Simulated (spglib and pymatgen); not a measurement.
KReO4 in I4₁/a

```cif
data_K4O16Re4
_chemical_formula_sum 'K4 Re4 O16'
_space_group_name_H-M_alt 'I41/a :1'
_space_group_IT_number 88
_space_group_name_Hall 'I 4bw -1bw'
_cell_length_a 5.68424
_cell_length_b 5.68424
_cell_length_c 12.52237
_cell_angle_alpha 90.000
_cell_angle_beta 90.000
_cell_angle_gamma 90.000
loop_
_space_group_symop_operation_xyz
  'x, y, z'
  '-y, x+1/2, z+1/4'
  '-x+1/2, -y+1/2, z+1/2'
  'y+1/2, -x, z+3/4'
  '-x, -y+1/2, -z+1/4'
  'y, -x, -z'
  'x+1/2, y, -z+3/4'
  '-y+1/2, x+1/2, -z+1/2'
  'x+1/2, y+1/2, z+1/2'
  '-y+1/2, x, z+3/4'
  '-x, -y, z'
  'y, -x+1/2, z+1/4'
  '-x+1/2, -y, -z+3/4'
  'y+1/2, -x+1/2, -z+1/2'
  'x, y+1/2, -z+1/4'
  '-y, x, -z'
loop_
_atom_site_label
_atom_site_type_symbol
_atom_site_symmetry_multiplicity
_atom_site_Wyckoff_symbol
_atom_site_fract_x
_atom_site_fract_y
_atom_site_fract_z
_atom_site_occupancy
K1 K 4 b 0.00000 0.00000 0.50000 1
Re1 Re 4 a 0.00000 0.00000 0.00000 1
O1 O 16 f 0.21831 0.37369 0.17075 1
```

Describe the stacking of atomic layers parallel to (100) and the surface mesh of an ideal cut.

Surface mesh 5.684 Å × 12.522 Å, angle 90.0°, area 71.18 Å². The stacking repeats (up to a lateral shift) every 2.842 Å. Layers (atoms within 0.1 Å grouped), per mesh:

```tsv
layer	height (Å)	atoms	formal charge	gap to next (Å)
1	0.00	K2 Re2	+16	0.72
2	0.72	O2	-4	0.52
3	1.24	O2	-4	0.36
4	1.60	O2	-4	0.52
5	2.12	O2	-4	0.72
```

With formal charges K +1, Re +7, O -2: the layers are charged, but a repeat unit that starts at layer 4 has no dipole, Tasker type II (non-polar for that cut).

Coordinates from mp-4757 of the Materials Project (computed, not measured). (spglib and pymatgen; tolerance 0.01 Å.)
